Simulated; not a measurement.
A self-consistent single point of a (001) slab of CsPbCl3 (cut from a parent of space group no. 221; 10 atoms in the cell) with the unnamed code.

Method: PBE (plane waves, PAW; the unnamed code).

The change in words: vacuum of 6 angstrom (first run: 14 Å). Reference geometry:
```xyz
10
Lattice="5.6380 0.0000 0.0000 0.0000 5.6380 0.0000 0.0000 0.0000 22.4570" Properties=species:S:1:pos:R:3 pbc="T T T"
Cs     0.0000     0.0000     9.8190
Pb     2.8190     2.8190     7.0000
Cl     2.8190     0.0000     7.0000
Cl     0.0000     2.8190     7.0000
Cl     2.8190     2.8190     9.8190
Cs     0.0000     0.0000    15.4570
Pb     2.8190     2.8190    12.6380
Cl     2.8190     0.0000    12.6380
Cl     0.0000     2.8190    12.6380
Cl     2.8190     2.8190    15.4570
```

Reference input (self-consistent single point, DFT, PBE, plane waves, default PAW files): basis.ecutwfc = 420 eV; kpoints.mp_grid.grid = 3 3 1; hamiltonian.xc = pbe; hamiltonian.pseudopotentials = {kind: paw} (the program's default PAW files); scf.occupations.method = fermi_dirac; scf.occupations.width = 0.05 eV. This run's input differs from it in these lines:

Input for the unnamed code:
```diff
@@ -4,14 +4,14 @@
     - [0.00000000, 5.63805000, 0.00000000]
-    - [0.00000000, 0.00000000, 22.45698600]
+    - [0.00000000, 0.00000000, 14.45698700]
   atoms:
-    - { symbol: Cs, position: [0.00000000, 0.00000000, 0.43723500] }
-    - { symbol: Pb, position: [0.50000000, 0.50000000, 0.31170700] }
-    - { symbol: Cl, position: [0.50000000, 0.00000000, 0.31170700] }
-    - { symbol: Cl, position: [0.00000000, 0.50000000, 0.31170700] }
-    - { symbol: Cl, position: [0.50000000, 0.50000000, 0.43723500] }
-    - { symbol: Cs, position: [0.00000000, 0.00000000, 0.68829300] }
-    - { symbol: Pb, position: [0.50000000, 0.50000000, 0.56276500] }
-    - { symbol: Cl, position: [0.50000000, 0.00000000, 0.56276500] }
-    - { symbol: Cl, position: [0.00000000, 0.50000000, 0.56276500] }
-    - { symbol: Cl, position: [0.50000000, 0.50000000, 0.68829300] }
+    - { symbol: Cs, position: [0.00000000, 0.00000000, 0.40250300] }
+    - { symbol: Pb, position: [0.50000000, 0.50000000, 0.20751200] }
+    - { symbol: Cl, position: [0.50000000, 0.00000000, 0.20751200] }
+    - { symbol: Cl, position: [0.00000000, 0.50000000, 0.20751200] }
+    - { symbol: Cl, position: [0.50000000, 0.50000000, 0.40250300] }
+    - { symbol: Cs, position: [0.00000000, 0.00000000, 0.79248800] }
+    - { symbol: Pb, position: [0.50000000, 0.50000000, 0.59749700] }
+    - { symbol: Cl, position: [0.50000000, 0.00000000, 0.59749700] }
+    - { symbol: Cl, position: [0.00000000, 0.50000000, 0.59749700] }
+    - { symbol: Cl, position: [0.50000000, 0.50000000, 0.79248800] }
 basis:
```

Log, with long lists cut:

```
SCF iter   1: F=—  HF=-41646.253500 eV  |F-HF|=—  |Δ(HF+E_count)|=         —  Δρ=2.07e-3  dr2=7.87e-2  ethr=1.77e-3  ⟨swp⟩=12.0  Hψ=861  notcnv=0  defer=4
all-band conjugate gradients solve this SCF's bands
preconditioner: auto → Resta (q_TF=auto, 2.071 Å⁻¹)
SCF iter   2: F=—  HF=-41646.229293 eV  |F-HF|=—  |Δ(HF+E_count)|=   2.42e-2  Δρ=7.09e-4  dr2=1.20e-2  ethr=8.94e-5  ⟨swp⟩=4.0  Hψ=338  notcnv=0  defer=12
   [... lines left out ...]
SCF iter   4: F=—  HF=-41646.225032 eV  |F-HF|=—  |Δ(HF+E_count)|=   1.37e-4  Δρ=9.83e-5  dr2=5.88e-5  ethr=1.08e-6  ⟨swp⟩=2.0  Hψ=256  notcnv=0  defer=12
SCF iter   5: F=—  HF=-41646.224743 eV  |F-HF|=—  |Δ(HF+E_count)|=   2.89e-4  Δρ=2.76e-5  dr2=4.35e-6  ethr=6.68e-8  ⟨swp⟩=2.0  Hψ=294  notcnv=0  defer=12
SCF iter   6: F=—  HF=-41646.224745 eV  |F-HF|=—  |Δ(HF+E_count)|=   2.48e-6  Δρ=8.07e-6  dr2=6.58e-7  ethr=4.95e-9  ⟨swp⟩=2.0  Hψ=241  notcnv=0  defer=12
SCF iter   7: F=-41646.224745 eV  HF=-41646.224745 eV  |F-HF|=4.74e-9  |Δ(HF+E_count)|=   4.67e-9  Δρ=2.35e-6  dr2=4.20e-8  ethr=1.14e-10  ⟨swp⟩=16.7  Hψ=1143  notcnv=0
SCF 1 converged in 7 iterations: F = -41646.224745 eV  dr2 = 4.20e-8
Free energy (F): -41646.224745 eV
Internal energy: -41646.224745 eV  (E = F + TS)
E sigma→0 (E₀):  -41646.224745 eV
Fermi energy:    2.486587 eV
--- Forces (eV/Å), atoms counted from 1 ---
  atom   1  Cs    -0.00000000     0.00000000    -0.06826063
  atom   2  Pb     0.00000000    -0.00000000     0.22103732
  atom   3  Cl     0.00000000    -0.00000000     0.07373874
  atom   4  Cl     0.00000000    -0.00000000     0.07373874
  atom   5  Cl    -0.00000000    -0.00000000    -0.78221656
  atom   6  Cs    -0.00000000     0.00000000    -0.24561434
  atom   7  Pb     0.00000000     0.00000000     0.53354078
  atom   8  Cl     0.00000000     0.00000000     0.00610216
  atom   9  Cl     0.00000000     0.00000000     0.00610216
  atom  10  Cl     0.00000000     0.00000000     0.18181468
--- Stress (GPa, compression-positive) ---
        0.275207       0.000000      -0.000000
        0.000000       0.275207       0.000000
       -0.000000       0.000000      -0.052799
  P = ⅓ Tr σ = 0.1659 GPa (1.659 kbar)
  The stress holds the Pulay correction. Without it, at fixed plane waves, as pw.x and ABINIT print it: P = 0.1617 GPa
```

The run converged in 7 iterations. Against the reference run the free energy falls by 4.4 meV/atom, the largest force goes from 0.623 to 0.782 eV/Å and the gap on the mesh goes from 3.434 to 3.181 eV.

The starting cell has typed, rounded lattice constants, without a prior relaxation at this level. The slab is cut from that crystal, and its faces are unrelaxed. Its lattice was rescaled by up to half a per cent. Spin-orbit coupling is off. Spin polarisation is off, though cut faces can carry moments; a gap of a slab can lie between surface states. The two faces of this cut differ, and no dipole correction was used.
